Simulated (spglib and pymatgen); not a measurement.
Simulated powder pattern, Cu Kα1, λ = 1.54056 Å (kinematic, ideal powder, no thermal factors, no anomalous dispersion; the 14 strongest lines at most, above 1 %, up to 2θ = 90°):

| 2θ (°) | I/Imax (%) |
|---|---|
| 24.10 | 32 |
| 28.56 | 26 |
| 31.57 | 100 |
| 35.85 | 36 |
| 35.88 | 36 |
| 43.09 | 11 |
| 47.02 | 38 |
| 55.44 | 22 |
| 55.47 | 22 |
| 55.94 | 15 |
| 57.72 | 17 |
| 57.77 | 17 |
| 72.28 | 8.1 |
| 78.76 | 8.2 |

Task: Which structure gives this pattern?
(A) Ba2Fe4AsP3, Amm2 (No. 38), a = 5.4640 Å, b = 5.4584 Å, c = 12.4911 Å, α = β = γ = 90.00°
(B) BaFe3(PO4)3, Imma (No. 74), a = 10.6878 Å, b = 13.6456 Å, c = 6.7226 Å, α = β = γ = 90.00°
(C) SrFe2AsP, I4mm (No. 107), a = b = 3.8811 Å, c = 11.6200 Å, α = β = γ = 90.00°

Result: A, Ba2Fe4AsP3, Amm2 (No. 38), a = 5.4640 Å, b = 5.4584 Å, c = 12.4911 Å, α = β = γ = 90.00°

Other candidates: SrFe2AsP, DFT-relaxed, Materials Project mp-1218282; BaFe3(PO4)3, DFT-relaxed, Materials Project mp-1194498.

Coordinates from mp-1228429 of the Materials Project (computed, not measured). Analysis: spglib and pymatgen, 0.01 Å.
